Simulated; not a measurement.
A geometry optimisation was started from the structure below. [Ga(Me)2(NH2)]+ (intended: bonds 2 C–Ga, 6 C–H, 1 Ga–N, 2 H–N), flat 2D drawing taken as the geometry.

```xyz
12

Ga    -0.0001    -0.1705     0.0000
C      1.7015     0.8119     0.0000
H      2.6470     1.3578     0.0000
H      2.2474    -0.1336     0.0000
H      1.1555     1.7576     0.0000
C     -1.7017     0.8119     0.0000
H     -2.6481     1.3583     0.0000
H     -2.2480    -0.1344     0.0000
H     -1.1553     1.7583     0.0000
N     -0.0001    -2.1354     0.0000
H     -0.8749    -2.6404     0.0000
H      0.8767    -2.6416     0.0000
```
Charge +1, spin multiplicity 2.

What does the optimisation end at, by B3LYP (VWN5)/def2-TZVP, unrestricted?

After 41 energy evaluations the energy has fallen by 148.4 kcal/mol and the intended bonds are there. The end point (C2v): minimum.

Final geometry:
```xyz
12

Ga    -0.0003     0.1569    -0.0001
C      1.8714     0.7507    -0.0381
H      2.3923     0.3689     0.8405
H      2.3567     0.3671    -0.9362
H      1.8885     1.8395    -0.0396
C     -1.8740     0.7447     0.0373
H     -2.3935     0.3605    -0.8410
H     -2.3581     0.3604     0.9357
H     -1.8944     1.8335     0.0377
N      0.0031    -1.8652     0.0011
H      0.0208    -2.4581     0.8341
H     -0.0127    -2.4591    -0.8313
```

At the end point <S²> = 0.76. The run left the plane of its flat start without a push: numerical noise or an electronic solution of lower symmetry broke it. Bonds are judged by distance (1.2 times the sum of covalent radii, 1.32 for bridging hydrogen, 1.5 where pieces are held stiffly; atoms across a flat four-ring of two O, N, S or halogen bridges, and doubly bridged s-block atoms, are not joined).
